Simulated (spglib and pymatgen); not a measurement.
Space group Pnma (No. 62); a = 6.9629 Å, b = 9.5040 Å, c = 6.3934 Å, α = 90.00°, β = 90.00°, γ = 90.00°

| atom | site | symmetry | x | y | z |
|---|---|---|---|---|---|
| Er | 8d | 1 | 0.3236 | 0.0620 | 0.3186 |
| Er | 4c | .m. | 0.0271 | 0.7500 | 0.3682 |
| Pt | 4c | .m. | 0.1136 | 0.2500 | 0.0492 |

In the conventional cell, repeated periodically, the Er atom at (0.0271, 0.7500, 0.3682) of the first cell is removed; no atom relaxes.

**Question.** Which space group has the crystal after this change?

**Answer.** Monoclinic, point group m (order 2, from 8), Pearson symbol mP15. Sites in one of the equivalent settings:

Space group Pm (No. 6); a = 6.393 Å, b = 9.504 Å, c = 6.963 Å, α = 90.00°, β = 90.00°, γ = 90.00°

```tsv
atom	site	symmetry	x	y	z
Er	2c	1	0.8186	0.1880	0.1764
Er	2c	1	0.1814	0.3120	0.8236
Er	2c	1	0.3186	0.3120	0.3236
Er	2c	1	0.6814	0.1880	0.6764
Er	1b	m	0.6318	0.5000	0.9729
Er	1b	m	0.8682	0.5000	0.4729
Er	1a	m	0.1318	0.0000	0.5271
Pt	1a	m	0.5492	0.0000	0.3864
Pt	1b	m	0.4508	0.5000	0.6136
Pt	1b	m	0.0492	0.5000	0.1136
Pt	1a	m	0.9508	0.0000	0.8864
```

Coordinates from mp-1189835 of the Materials Project (computed, not measured). By spglib and pymatgen, symprec 0.01 Å.
